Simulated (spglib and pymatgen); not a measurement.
Film: TiNbC2, R-3m, hexagonal axes (No. 166), a = b = 3.1304 Å, c = 15.2901 Å, α = β = 90.00°, γ = 120.00°.

Substrate: SrTiO3, Pm-3m (No. 221), a = b = c = 3.9127 Å, α = β = γ = 90.00°; face (111).

Problem. How well do low-index faces of TiNbC2 match SrTiO3 (111)? Give a small common cell within about 3 % in length and 1 % in angle.

Solution. One answer among several that fit: lattice matching after Zur and McGill, cells up to 250 Å², about 3 % in length and 1 % in angle, strain as put on the film; geometry alone, chemistry at the interface ignored.

```tsv
film face	film meshes	substrate meshes	area (Å²)	side 1 (Å)	side 2 (Å)	angle (°)	strain 1 (%)	strain 2 (%)
(001)	3	1	26.5	5.53	5.53	60.0	+2.1	+2.1
(100)	none	–	–	–	–	–	–	–
(110)	none	–	–	–	–	–	–	–
(012)	3	2	53.0	5.53	9.58	90.0	+2.3	+2.1
```

SrTiO3: The structure is the DFT-relaxed one (GGA, GGA+U or r2SCAN) of Materials Project entry mp-5229.

Structure: Materials Project mp-1216707, relaxed with DFT. Analysis: spglib and pymatgen, 0.01 Å.
